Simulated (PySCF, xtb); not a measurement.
Zn(Cl)(GeH3) (ClGeH3Zn), SMILES [Cl][Zn][GeH3].

GFN2-xTB in xtb at its own geometry gives an orbital gap of 5.50 eV and a dipole moment of 2.43 D.

Geometry optimised at B3LYP-D3(BJ)/def2-SVP. The structure was generated by enumeration; whether it is a known compound was not checked.

What does PySCF with PBE/def2-TZVPD give? (The exact figures need the calculation; the answer reports its results.)

gap 5.41 eV (levels -7.27 and -1.86 eV), dipole 2.17 D.
